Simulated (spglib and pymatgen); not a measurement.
Space group P6₃/mmc (No. 194); a = 4.1775 Å, b = 4.1775 Å, c = 8.0400 Å, α = 90.00°, β = 90.00°, γ = 120.00°

```tsv
atom	site	symmetry	x	y	z
Nd	2a	-3m.	0.0000	0.0000	0.0000
Si	2d	-6m2	0.6667	0.3333	0.2500
Cu	2c	-6m2	0.3333	0.6667	0.2500
```

Q: Do the factor-group analysis of the Γ-point phonons.

A: Point group 6/mmm, 6 atoms in the primitive cell, 18 modes. Γ = 2B1g + 2E2g + 3A2u + B2u + 3E1u + E2u. Acoustic: A2u + E1u. IR active: 2A2u + 2E1u. Raman active: 2E2g. Silent: 2B1g + B2u + E2u. (Labels as in phonopy's character tables, standard setting.)

The structure is the DFT-relaxed one (GGA, GGA+U or r2SCAN) of Materials Project entry mp-8120. Analysis: spglib and pymatgen, 0.01 Å.
